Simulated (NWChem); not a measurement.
Isomers of C2H6O2Si, each optimised at B3LYP/6-31G* with NWChem, gas phase unless a solvent is named. Flexible species stand in one conformer each, which need not be the lowest. Pople sets run with spherical d functions. Relative energies count from the lowest isomer at each level and are electronic, without zero-point energy, on those geometries. Shieldings are non-relativistic GIAO values without spin-orbit effects.

A: O[C@H]1CO[SiH2]1
B: O=CCO[SiH3]
C: O=C[SiH2]CO

| quantity | A | B | C |
|---|---|---|---|
| relative energy, TPSSh/def2-TZVP (kcal/mol) | 8.9 | 0.0 | 29.3 |
| relative energy, CAM-B3LYP/def2-TZVP (kcal/mol) | 9.0 | 0.0 | 30.2 |
| orbital gap (eV), B3LYP/6-31G* | 6.52 | ? | 4.96 |
| highest harmonic frequency (cm⁻¹), B3LYP/6-31G* | 3747 | ? | 3743 |
| 29Si shift against tetramethylsilane, B3LYP/6-31G* (ppm) | 35.8 | ? | -36.5 |

Problem. Some entries are withheld; supply them.

Solution. 
- orbital gap (eV), B3LYP/6-31G*, B: 6.38
- highest harmonic frequency (cm⁻¹), B3LYP/6-31G*, B: 2992
- 29Si shift against tetramethylsilane, B3LYP/6-31G* (ppm), B: -8.4
